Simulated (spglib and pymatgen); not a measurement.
Space group Fm-3m (No. 225); a = b = c = 12.443 Å, α = β = γ = 90.00°

```csv
atom,site,symmetry,x,y,z
Zr,24e,4m.m,0.0000,0.0000,0.3131
Al,32f,.3m,0.1205,0.1205,0.1205
Al,32f,.3m,0.3343,0.3343,0.3343
Pd,4a,m-3m,0.0000,0.0000,0.0000
Pd,24d,m.mm,0.0000,0.2500,0.2500
```

Primitive lattice vectors (Å):
```
0.0000  6.2216  6.2216
6.2216  0.0000  6.2216
6.2216  6.2216  0.0000
```

### Question
Give the reciprocal lattice vectors (with 2π) and the volume of the Brillouin zone.

### Answer
rows in 1/Å:
```
-0.5049   0.5049   0.5049
 0.5049  -0.5049   0.5049
 0.5049   0.5049  -0.5049
```

Zone volume 0.5150 Å⁻³.

### Question
How many irreducible k-points remain of a Γ-centred 6×6×6 mesh, with time reversal?

### Answer
16 of 216.

Coordinates from mp-1193840 of the Materials Project (computed, not measured). Analysis: spglib and pymatgen, 0.01 Å.
